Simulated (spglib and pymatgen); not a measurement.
Space group Fm-3m (No. 225); a = 8.371 Å, b = 8.371 Å, c = 8.371 Å, α = 90.00°, β = 90.00°, γ = 90.00°

```
atom  site  symmetry       x       y       z
----  ----  --------  ------  ------  ------
K       8c      -43m  0.2500  0.2500  0.2500
Na      4b      m-3m  0.5000  0.5000  0.5000
Cu      4a      m-3m  0.0000  0.0000  0.0000
F      24e      4m.m  0.0000  0.0000  0.2305
```

Problem. Expand the sites to the full conventional cell.

Solution. 40 atoms, in fractional coordinates:

| atom | x | y | z |
|---|---|---|---|
| K | 0.2500 | 0.2500 | 0.2500 |
| K | 0.2500 | 0.2500 | 0.7500 |
| K | 0.2500 | 0.7500 | 0.2500 |
| K | 0.2500 | 0.7500 | 0.7500 |
| K | 0.7500 | 0.2500 | 0.2500 |
| K | 0.7500 | 0.2500 | 0.7500 |
| K | 0.7500 | 0.7500 | 0.2500 |
| K | 0.7500 | 0.7500 | 0.7500 |
| Na | 0.0000 | 0.0000 | 0.5000 |
| Na | 0.0000 | 0.5000 | 0.0000 |
| Na | 0.5000 | 0.0000 | 0.0000 |
| Na | 0.5000 | 0.5000 | 0.5000 |
| Cu | 0.0000 | 0.0000 | 0.0000 |
| Cu | 0.0000 | 0.5000 | 0.5000 |
| Cu | 0.5000 | 0.0000 | 0.5000 |
| Cu | 0.5000 | 0.5000 | 0.0000 |
| F | 0.0000 | 0.0000 | 0.2305 |
| F | 0.0000 | 0.0000 | 0.7695 |
| F | 0.0000 | 0.2305 | 0.0000 |
| F | 0.0000 | 0.2695 | 0.5000 |
| F | 0.0000 | 0.5000 | 0.2695 |
| F | 0.0000 | 0.5000 | 0.7305 |
| F | 0.0000 | 0.7305 | 0.5000 |
| F | 0.0000 | 0.7695 | 0.0000 |
| F | 0.2305 | 0.0000 | 0.0000 |
| F | 0.2305 | 0.5000 | 0.5000 |
| F | 0.2695 | 0.0000 | 0.5000 |
| F | 0.2695 | 0.5000 | 0.0000 |
| F | 0.5000 | 0.0000 | 0.2695 |
| F | 0.5000 | 0.0000 | 0.7305 |
| F | 0.5000 | 0.2305 | 0.5000 |
| F | 0.5000 | 0.2695 | 0.0000 |
| F | 0.5000 | 0.5000 | 0.2305 |
| F | 0.5000 | 0.5000 | 0.7695 |
| F | 0.5000 | 0.7305 | 0.0000 |
| F | 0.5000 | 0.7695 | 0.5000 |
| F | 0.7305 | 0.0000 | 0.5000 |
| F | 0.7305 | 0.5000 | 0.0000 |
| F | 0.7695 | 0.0000 | 0.0000 |
| F | 0.7695 | 0.5000 | 0.5000 |

Coordinates from mp-13797 of the Materials Project (computed, not measured). Analysis: spglib and pymatgen, 0.01 Å.
